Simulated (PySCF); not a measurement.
Gas-phase reaction: GaH3.NH3 + 3 GaNH2 ⇌ 4 N + 4 GaH3

Method: PySCF energies (xtb for GFN2) plus ideal-gas RRHO corrections (1 bar). † marks an energy on the PBE0/def2-TZVP geometry and frequencies; other levels use their own. 6-31G* has spherical d functions here. Open shells (unrestricted): N (multiplicity 4); the rest are closed-shell singlets. GFN2 has no spin-polarisation term. B3LYP is the form with VWN-RPA correlation. Ga: all electrons, no relativistic terms. Adducts (GaH3.NH3) have no counterpoise correction, and HF, PBE, BLYP, B3LYP and PBE0 lack dispersion. GaH3.NH3, GaNH2, GaH3: computed as isolated molecules; such fragments, hydroxides, amides, oligomers or adducts are transient or little studied in the gas. The harmonic model lacks anharmonicity and excited electronic states, which grow with temperature; levels with a mode under 35 cm⁻¹ are left out. Soft modes under 120 cm⁻¹ make the harmonic entropy rough for GaH3.NH3.

ΔH° and ΔS° at 298 K: B3LYP/6-31G* 2103 kJ, 447 J/K; BLYP/def2-TZVP† 2255 kJ, 449 J/K; GFN2-xTB 3677 kJ, 451 J/K.

Q: With the heat capacities included, give log10 K (1 bar) at 500, 1000, 1200, 1400, 1600 K from B3LYP/6-31G*, BLYP/def2-TZVP†, GFN2-xTB.

A: 
```
T (K)  B3LYP/6-31G*  BLYP/def2-TZVP†  GFN2-xTB
-----  ------------  ---------------  --------
500          -196.2           -211.9    -360.4
1000          -85.9            -93.7    -167.7
1200          -67.4            -73.9    -135.4
1400          -54.1            -59.7    -112.4
1600          -44.2            -49.1     -95.0
```
